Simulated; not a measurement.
SiC (zinc blende, 3C), [112] wires, ended by H, dimers on {100} faces where they fit: depth of the top filled level under vacuum against diameter

These are PBE (plane waves to 420 eV, PAW) values and carry that method's errors.

Model cells with vacuum, atoms relaxed in the symmetry of the start, period held at the bulk value; no spin polarisation, no spin-orbit coupling. d is the diameter of a cylinder or sphere that holds the atoms under the ending at bulk density. The facets, and so the share of each kind of surface atom, change from size to size. All 6 runs at hand. Cells whose bonds changed on relaxing and cells without a resolved gap or vacuum level, or with an edge level over 85 % on the outer atoms, are not counted.

| cell | d (Å) | depth of the top filled level under vacuum (eV) | fit | residual |
|---|---|---|---|---|
| Si8C8H16 | 6.32 | 5.80 | 5.74 | 0.06 |
| Si10C10H18 | 7.06 | 5.64 | 5.57 | 0.07 |
| Si11C11H14 | 7.41 | 5.32 | 5.51 | -0.19 |
| Si17C17H18 | 9.21 | 5.34 | 5.29 | 0.05 |
| Si33C37H34 | 13.21 | 5.10 | 5.08 | 0.02 |

Least squares on these 5 rows with a + b/d^2 gives a = 4.889, b = 34.11; the standard error (residuals over rows less coefficients) is 0.125 eV. It is the least of the forms tried; the others: a + b/d, 0.137 eV; a + b/d^1.5, 0.130 eV. The chosen form's error is 45 % of the rows' own spread, so it follows them only loosely.

Q: One run of the series is withheld: Si71C75H54, d (Å) 19.08. What does the fit predict for it, and what does the run give?

A: The fit gives 4.98 eV; the run gives 5.03 eV. The fit is low by 0.05 eV, within twice its standard error. The row lies beyond the fitted range.
